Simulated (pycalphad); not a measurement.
CALPHAD calculation (pycalphad, COST 507 light-alloy database (1999)), 1 atm. The database dates from 1999; later assessments differ in places, in temperatures and in the compounds included. Not assessed as a whole: an extrapolation from subsystems, which can miss ternary compounds. Amounts are mole fractions of atoms.

Give the equilibrium state of Al-0.18Zn-1.14Cu (at.%) at 725 K.

fcc, fraction 0.997, with 0.18 Zn, 1.1 Cu at.%; ALCU_THETA, fraction 0.003, with no Zn, 32.5 Cu at.%.

Give the equilibrium state of Al-0.18Zn-1.14Cu (at.%) at 925 K.

liquid, fraction 0.887, with 0.19 Zn, 1.3 Cu at.%; fcc, fraction 0.113, with 0.08 Zn, 0.12 Cu at.%.

Database names, with the compositions (at.%) that they take in these runs: ALCU_THETA: Al 67 Cu 32. An entry "none" or "no" means that the model of the phase leaves that element out.
